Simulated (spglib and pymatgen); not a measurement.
# CsO2: a form to analyse

Data:

```cif
data_CsO2
_chemical_formula_sum 'Cs1 O2'
_space_group_name_H-M_alt 'P 1'
_space_group_IT_number 1
_cell_length_a 4.05377
_cell_length_b 4.05377
_cell_length_c 4.00771
_cell_angle_alpha 90.000
_cell_angle_beta 90.000
_cell_angle_gamma 107.506
loop_
_space_group_symop_operation_xyz
  'x, y, z'
loop_
_atom_site_label
_atom_site_type_symbol
_atom_site_fract_x
_atom_site_fract_y
_atom_site_fract_z
_atom_site_occupancy
Cs1 Cs 0.50000 0.50000 0.00000 1
O1 O 0.10308 0.89692 0.50000 1
O2 O 0.89692 0.10308 0.50000 1
```

Question: Determine the space group and list the independent atoms.

Answer: Orthorhombic, point group mmm, Pearson symbol oS6; the primitive cell holds 3 atoms. Sites, in one of the equivalent choices of origin:

Space group Cmmm (No. 65); a = 4.794 Å, b = 6.539 Å, c = 4.008 Å, α = 90.00°, β = 90.00°, γ = 90.00°

| atom | site | symmetry | x | y | z |
|---|---|---|---|---|---|
| Cs | 2b | mmm | 0.0000 | 0.5000 | 0.0000 |
| O | 4j | m2m | 0.5000 | 0.3969 | 0.5000 |

Coordinates from mp-1181502 of the Materials Project (computed, not measured). Analysis: spglib and pymatgen, 0.01 Å.
